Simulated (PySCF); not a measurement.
Gas-phase reaction: 2 H₂SiNH + 2 H → 2 NH + Si₂H₆

Computed with PySCF and rigid-rotor harmonic-oscillator thermochemistry at 1 bar. † marks an energy on the PBE0/def2-TZVP geometry and frequencies; other levels use their own. MP2 and CCSD(T) freeze the core. Open shells (unrestricted): H (multiplicity 2), NH (multiplicity 3); the rest are closed-shell singlets. H₂SiNH: computed as isolated molecules; such fragments, hydroxides, amides, oligomers or adducts are transient or little studied in the gas. MP2 isn't extrapolated to the basis-set limit; its ΔH°(298 K) is 31.5 kJ in def2-SVP and 84.5 kJ in def2-TZVPP. CCSD(T) isn't extrapolated to the basis-set limit; its ΔH°(298 K) is -48.5 kJ in def2-SVP and -10.3 kJ in def2-TZVPP. The harmonic model lacks anharmonicity and excited electronic states, which grow with temperature; levels with a mode under 35 cm⁻¹ are left out. Internal rotation in Si₂H₆ is treated as a harmonic vibration of one conformer, which makes the entropy rough.

ΔH° and ΔS° at 298 K: CCSD(T)/def2-TZVPP† -10 kJ, -85 J/K; MP2/def2-SVP† 32 kJ, -85 J/K; MP2/def2-TZVPP† 84 kJ, -85 J/K; PBE/def2-SVP 50 kJ, -84 J/K; PBE0/def2-TZVP -6 kJ, -85 J/K.

With the heat capacities included, give log10 K (1 bar) at 600, 1200, 1600, 1800, 2500 K from CCSD(T)/def2-TZVPP†, MP2/def2-SVP†, MP2/def2-TZVPP†, PBE/def2-SVP, PBE0/def2-TZVP.


```csv
T (K),CCSD(T)/def2-TZVPP†,MP2/def2-SVP†,MP2/def2-TZVPP†,PBE/def2-SVP,PBE0/def2-TZVP
600,-3.6,-7.2,-11.8,-8.8,-3.9
1200,-4.2,-6.0,-8.3,-6.8,-4.4
1600,-4.4,-5.8,-7.5,-6.3,-4.5
1800,-4.5,-5.7,-7.2,-6.2,-4.6
2500,-4.6,-5.5,-6.6,-5.8,-4.7
```
